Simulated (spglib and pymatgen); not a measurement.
Simulated powder pattern, Fe Kα, λ = 1.93735 Å (kinematic, ideal powder, no thermal factors, no anomalous dispersion; the 14 strongest lines at most, above 1 %, up to 2θ = 90°):

```csv
2θ (°),I/Imax (%)
27.35,8.8
39.06,8.3
48.34,100
56.43,48
63.82,4.5
70.76,3.7
83.92,33
```

Question: Pick the candidate that matches the pattern.
A) TlPPd5, P4/mmm (No. 123), a = b = 3.9713 Å, c = 7.0648 Å, α = β = γ = 90.00°
B) LiHPd, P4/mmm (No. 123), a = b = 2.7795 Å, c = 3.9043 Å, α = β = γ = 90.00°
C) Rb2H4Pd, P4₂/mnm (No. 136), a = b = 5.8662 Å, c = 8.5709 Å, α = β = γ = 90.00°
D) TlHPd3, Pm-3m (No. 221), a = b = c = 4.0980 Å, α = β = γ = 90.00°

Answer: D, TlHPd3, Pm-3m (No. 221), a = b = c = 4.0980 Å, α = β = γ = 90.00°

Other candidates: TlPPd5, DFT-relaxed, Materials Project mp-1025348; LiHPd, DFT-relaxed, Materials Project mp-1018133; Rb2H4Pd, DFT-relaxed, Materials Project mp-644494.

Structure: Materials Project mp-1068746, relaxed with DFT. Analysis: spglib and pymatgen, 0.01 Å.
